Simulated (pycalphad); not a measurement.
Effect of Al content in Mg-Cu-Al

CALPHAD calculation (pycalphad, COST 507 light-alloy database (1999)), 1 atm. These are 1990s assessments: newer ones move some temperatures and phases. Amounts are mole fractions of atoms. Diffusion is slow at the low end, where real alloys seldom reach equilibrium.

Q: One of these alloys has its liquidus at 524 °C, its solidus at 475 °C, and holds hcp 0.64, QPHASE 0.19, LAVES_C36 0.17 at 137 °C. Which?
(A) Mg-20.03Cu-13.92Al (wt.%)
(B) Mg-20.16Cu-7.01Al (wt.%)
(C) Mg-20.2Cu-5.264Al (wt.%)

A: A, Mg-20.03Cu-13.92Al (wt.%). The others: Mg-20.2Cu-5.264Al (wt.%), liquidus 552, solidus 522; Mg-20.16Cu-7.01Al (wt.%), liquidus 545, solidus 527

Database names, with the compositions (at.%) that they take in these runs: LAVES_C36: Cu 30-38 Al 29-37 Mg 33; QPHASE: Al 44 Mg 37 Cu 19.
